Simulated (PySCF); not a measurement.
Ligand exchange on a metal centre used in film growth or etching (Sc Br-H). All species are isolated molecules in the gas phase.

All values below come from TPSSh-D3(BJ)/def2-TZVP // BP86-D3(BJ)/def2-SVP (PySCF). All candidates: neutral, multiplicity 1. 

```yaml
dipole_moment: 0.22 D
HOMO–LUMO gap: 4.15 eV
LUMO: -3.52 eV
```

Question: Name which member has these values.
(A) [Sc(Br)3]
(B) [Sc(H)3]
(C) [Sc(Br)2(H)]

Answer: C, [Sc(Br)2(H)]. The others give [Sc(H)3]: 0.00 D, 4.01 eV, -2.93 eV; [Sc(Br)3]: 0.01 D, 4.20 eV, -3.72 eV
